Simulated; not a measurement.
Worked example: self-consistent single point of Be (P-3m1, 2 atoms in the cell) in the unnamed code.

Method of the run: PBE (plane waves, PAW; the unnamed code).

The change in words: lattice scaled by 0.98; kpoints.mp_grid.grid: 16 16 9 → 17 17 10. Reference geometry:
```
Be
1.0
    1.13928    -1.97328     0.00000
    1.13928     1.97328     0.00000
    0.00000     0.00000     3.56210
Be
2
Cartesian
  1.13928   0.65776   0.94053
  1.13928  -0.65776   2.67157
```

Reference input (self-consistent single point, DFT, PBE, plane waves, default PAW files): basis.ecutwfc = 420 eV; kpoints.mp_grid.grid = 16 16 9; hamiltonian.xc = pbe; hamiltonian.pseudopotentials = {kind: paw} (the program's default PAW files); scf.occupations.method = fermi_dirac; scf.occupations.width = 0.1 eV. This run's input differs from it in these lines:

Input for the unnamed code:
```diff
@@ -3,8 +3,8 @@
   lattice:
-    - [1.139275, -1.973282, 0.000000]
-    - [1.139275, 1.973282, 0.000000]
-    - [0.000000, 0.000000, 3.562100]
+    - [1.116490, -1.933816, 0.000000]
+    - [1.116490, 1.933816, 0.000000]
+    - [0.000000, 0.000000, 3.490858]
   atoms:
-    - { symbol: Be, position_ang: [1.139275, 0.657762, 0.940526] }
-    - { symbol: Be, position_ang: [1.139275, -0.657762, 2.671575] }
+    - { symbol: Be, position_ang: [1.116490, 0.644607, 0.921716] }
+    - { symbol: Be, position_ang: [1.116490, -0.644607, 2.618143] }
 basis:
@@ -12,3 +12,3 @@
 kpoints:
-  mp_grid: { grid: [16, 16, 9] }
+  mp_grid: { grid: [17, 17, 10] }
 hamiltonian:
```

Output (repeated stretches shortened):

```
SCF iter   1: F=—  HF=-185.499817 eV  |F-HF|=—  |Δ(HF+E_count)|=         —  Δρ=1.36e-3  dr2=1.93e-4  ethr=1.77e-3  ⟨swp⟩=5.4  Hψ=15329  notcnv=0
all-band conjugate gradients solve this SCF's bands
preconditioner: auto → none
SCF iter   2: F=—  HF=-185.499888 eV  |F-HF|=—  |Δ(HF+E_count)|=   7.09e-5  Δρ=8.46e-4  dr2=7.71e-5  ethr=4.82e-6  ⟨swp⟩=1.3  Hψ=4204  notcnv=0
SCF iter   3: F=—  HF=-185.499797 eV  |F-HF|=—  |Δ(HF+E_count)|=   9.10e-5  Δρ=3.18e-5  dr2=1.89e-7  ethr=1.93e-6  ⟨swp⟩=1.0  Hψ=1764  notcnv=0
SCF iter   4: F=—  HF=-185.499797 eV  |F-HF|=—  |Δ(HF+E_count)|=   3.97e-7  Δρ=1.88e-5  dr2=1.40e-7  ethr=4.72e-9  ⟨swp⟩=2.2  Hψ=2281  notcnv=0
iter 5 did not close the SCF: its close was put off for the readings that it lacked (scf_convergence_deferred on its scf_iter line)
SCF iter   5: F=-185.499797 eV  HF=-185.499797 eV  |F-HF|=1.93e-11  |Δ(HF+E_count)|=   5.28e-8  Δρ=2.04e-6  dr2=4.66e-10  ethr=3.49e-9  ⟨swp⟩=1.6  Hψ=2020  notcnv=0
SCF iter   6: F=-185.499797 eV  HF=-185.499797 eV  |F-HF|=2.87e-12  |Δ(HF+E_count)|=  4.56e-11  Δρ=2.47e-7  dr2=4.09e-12  ethr=1.16e-11  ⟨swp⟩=1.4  Hψ=4759  notcnv=0
SCF 1 converged in 6 iterations: F = -185.499797 eV  dr2 = 4.09e-12
Free energy (F): -185.499797 eV
Internal energy: -185.493550 eV  (E = F + TS)
E sigma→0 (E₀):  -185.496673 eV
Entropy (-TS):   -0.006247 eV (-3.123 meV/atom)
Fermi energy:    8.509198 eV
--- Forces (eV/Å), atoms counted from 1 ---
  atom   1  Be     0.00000000     0.00000000    -0.45353634
  atom   2  Be    -0.00000000    -0.00000000     0.45353634
--- Stress (GPa, compression-positive) ---
        5.875040      -0.000000       0.000000
       -0.000000       5.875040      -0.000000
        0.000000      -0.000000       8.644816
  P = ⅓ Tr σ = 6.7983 GPa (67.983 kbar)
  The stress holds the Pulay correction. Without it, at fixed plane waves, as pw.x and ABINIT print it: P = 6.7535 GPa
```

The run converged in 6 iterations. Against the reference run the free energy goes up by 11.6 meV/atom, the pressure goes from -1.22 to 6.80 GPa and the largest force goes from 0.392 to 0.454 eV/Å.

The starting cell has typed, rounded lattice constants, without a prior relaxation at this level. Its lattice was rescaled by up to half a per cent. One atom was moved a little off its site on purpose. For this run, on top of that: lattice scaled by 0.98. With a pressure of about 7 GPa the cell is away from its equilibrium volume at this level. The unnamed code's pressure includes its estimate of the finite-basis (Pulay) stress.
